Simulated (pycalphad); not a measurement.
CALPHAD calculation (pycalphad, COST 507 light-alloy database (1999)), 1 atm. These are 1990s assessments: newer ones move some temperatures and phases. The system is extrapolated from its subsystems; higher-order compounds may be missing. Kinetics are ignored, which matters at the lower temperatures.

How does the equilibrium phase assembly of Mg-0.07Al-7.29Zn-0.67Cu (at.%) change on cooling from 1050 K to 350 K?


| T (K) | phases above | phases below |
|---|---|---|
| 856.6 | liquid | hcp + liquid |
| 682.3 | hcp + liquid | hcp + LAVES_C15 + liquid |
| 678.7 | hcp + LAVES_C15 + liquid | hcp + LAVES_C36 + liquid |
| 640.5 | hcp + LAVES_C36 + liquid | hcp + LAVES_C36 + MGZN |
| 604.7 | hcp + LAVES_C36 + MGZN | hcp + MGZN |
Changes were sought between steps of 25 K, so a narrower field can be missed.

Database names, with the compositions (at.%) that they take in these runs: LAVES_C36: Zn 49-54 Mg 34 Cu 12-17; MGZN: Mg 48 Zn 46 Cu 4-6.
